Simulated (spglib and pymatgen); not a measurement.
Sm2Fe4Co13 in R3m

Space group R3m, hexagonal axes (No. 160); a = 8.379 Å, b = 8.379 Å, c = 12.321 Å, α = 90.00°, β = 90.00°, γ = 120.00°

```tsv
atom	site	symmetry	x	y	z
Sm	3a	3m	0.0000	0.0000	0.6569
Sm	3a	3m	0.0000	0.0000	0.3431
Fe	9b	.m	0.3377	0.1688	0.1663
Fe	3a	3m	0.0000	0.0000	0.0937
Co	18c	1	0.0000	0.2871	0.0001
Co	9b	.m	0.1653	0.3307	0.1779
Co	9b	.m	0.0011	0.5006	0.1565
Co	3a	3m	0.0000	0.0000	0.9029
```

Describe the stacking of atomic layers parallel to (100) and the surface mesh of an ideal cut.

Surface mesh 8.379 Å × 12.321 Å, angle 90.0°, area 103.24 Å². The stacking repeats (up to a lateral shift) every 2.419 Å. Layers (atoms within 0.1 Å grouped), per mesh:

```tsv
layer	height (Å)	atoms	gap to next (Å)
1	0.00	Co2	0.34
2	0.34	Co5 Fe2 Sm2	0.33
3	0.67	Co2	0.86
4	1.54	Fe2 Co4	0.88
```

Coordinates from mp-1219231 of the Materials Project (computed, not measured). (spglib and pymatgen; tolerance 0.01 Å.)
